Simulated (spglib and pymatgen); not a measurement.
```cif
data_Fe2Na2O16W4
_chemical_formula_sum 'Na2 Fe2 W4 O16'
_space_group_name_H-M_alt 'P2/c'
_space_group_IT_number 13
_space_group_name_Hall '-P 2yc'
_cell_length_a 10.02599
_cell_length_b 5.82968
_cell_length_c 5.07778
_cell_angle_alpha 90.000
_cell_angle_beta 90.921
_cell_angle_gamma 90.000
loop_
_atom_site_label
_atom_site_type_symbol
_atom_site_symmetry_multiplicity
_atom_site_Wyckoff_symbol
_atom_site_fract_x
_atom_site_fract_y
_atom_site_fract_z
_atom_site_occupancy
Na1 Na 2 f 0.50000 0.31226 0.25000 1
Fe1 Fe 2 e 0.00000 0.33919 0.25000 1
W1 W 4 g 0.23556 0.17627 0.76047 1
O1 O 4 g 0.12512 0.12482 0.07738 1
O2 O 4 g 0.67098 0.09060 0.05144 1
O3 O 4 g 0.10753 0.62488 0.09150 1
O4 O 4 g 0.35408 0.62329 0.37855 1
```

With the formal charges Na +1, Fe +3, W +6, O -2, give the electrostatic site potentials and the Ewald energy per formula unit.

Ewald energy -619.02 eV per NaFe(WO4)2 (-59726 kJ/mol). Potentials: Na (2f) -22.68 V, Fe (2e) -31.33 V, W (4g) -57.67 V, O (4g at 0.125, 0.125, 0.077) 31.60 V, O (4g at 0.671, 0.091, 0.051) 26.41 V, O (4g at 0.108, 0.625, 0.092) 29.39 V, O (4g at 0.354, 0.623, 0.379) 19.94 V (zero of potential: the cell average). This is the point-charge term alone, without repulsion, polarisation or covalency.

The structure is the DFT-relaxed one (GGA, GGA+U or r2SCAN) of Materials Project entry mp-22076. (spglib and pymatgen; tolerance 0.01 Å.)
